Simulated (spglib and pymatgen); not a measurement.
Space group P-1 (No. 2); a = 5.146 Å, b = 6.251 Å, c = 6.883 Å, α = 98.53°, β = 110.23°, γ = 92.68°

| atom | site | symmetry | x | y | z |
|---|---|---|---|---|---|
| Te | 2i | 1 | 0.3863 | 0.0969 | 0.7878 |
| Te | 2i | 1 | 0.1324 | 0.4761 | 0.2424 |
| O | 2i | 1 | 0.1138 | 0.3506 | 0.9316 |
| O | 2i | 1 | 0.4792 | 0.6319 | 0.2910 |
| O | 2i | 1 | 0.6405 | 0.1821 | 0.0656 |
| F | 2i | 1 | 0.3300 | 0.0455 | 0.2920 |
| F | 2i | 1 | 0.1024 | 0.6996 | 0.4728 |

Task: Decompose the zone-centre vibrations into irreducible representations and say which are IR or Raman active.

Result: Point group -1, 14 atoms in the primitive cell, 42 modes. Γ = 21Ag + 21Au. Acoustic: 3Au. IR active: 18Au. Raman active: 21Ag. Silent: none. (Labels as in phonopy's character tables, standard setting.)

The structure is the DFT-relaxed one (GGA, GGA+U or r2SCAN) of Materials Project entry mp-29185. By spglib and pymatgen, symprec 0.01 Å.
